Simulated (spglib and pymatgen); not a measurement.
# HoHg structure problem

HoHg has the cubic space group Pm-3m (No. 221), the CsCl type structure, Pearson symbol cP2. Cell: a = b = c = 3.6762 Å, α = β = γ = 90.00°. Ho on 1b sees 8 Hg at 3.184 Å and 6 Ho at 3.676 Å. Hg on 1a is coordinated by 8 Ho at 3.184 Å (cubic). (Neighbours: up to the widest gap in distance over summed covalent radii, below 1.35, at either atom.)

Task: List the strongest reflections for Co Kα radiation (λ = 1.79026 Å).

Result: Simulated powder pattern, Co Kα, λ = 1.79026 Å (kinematic, ideal powder, no thermal factors, no anomalous dispersion; the 30 strongest lines at most, above 1 %, up to 2θ = 90°):

```tsv
2θ (°)	d (Å)	I/Imax (%)	hkl
28.19	3.676	1.2	(100)
40.28	2.599	100	(110)
58.29	1.838	18	(200)
73.23	1.501	38	(211)
87.06	1.300	13	(220)
```

The structure is the DFT-relaxed one (GGA, GGA+U or r2SCAN) of Materials Project entry mp-1092. By spglib and pymatgen, symprec 0.01 Å.
